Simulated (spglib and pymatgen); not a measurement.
## EuSi2PdAu structure problem

The cell below is in an arbitrary setting: basis, origin, orientation and order of atoms are not standard.

```xyz
5
Lattice="0.7678 4.4029 -10.0169 -1.7697 2.0141 -5.2559 -2.9131 1.9466 4.7474" Properties=species:S:1:pos:R:3 pbc="T T T"
Au    -2.5777     3.5517    -4.7589
Eu    -2.4796     5.7363    -7.2666
Pd    -3.1494     3.5180     0.2427
Si    -2.0430     5.7621   -11.0862
Si    -0.0032     3.7639    -8.1943
```

Q: Determine the space group and list the independent atoms.

A: Tetragonal, point group -42m, Pearson symbol tI10; the primitive cell holds 5 atoms. Sites, in one of the equivalent choices of origin:

Space group I-4m2 (No. 119); a = b = 4.3517 Å, c = 10.0686 Å, α = β = γ = 90.00°

```json
[
 {"atom": "Eu", "site": "2a", "symmetry": "-4m2", "x": "0.0000", "y": "0.0000", "z": "0.0000"},
 {"atom": "Si", "site": "4e", "symmetry": "2mm.", "x": "0.0000", "y": "0.0000", "z": "0.3818"},
 {"atom": "Pd", "site": "2c", "symmetry": "-4m2", "x": "0.0000", "y": "0.5000", "z": "0.2500"},
 {"atom": "Au", "site": "2d", "symmetry": "-4m2", "x": "0.5000", "y": "0.0000", "z": "0.2500"}
]
```

The structure is the DFT-relaxed one (GGA, GGA+U or r2SCAN) of Materials Project entry mp-1225121. By spglib and pymatgen, symprec 0.01 Å.
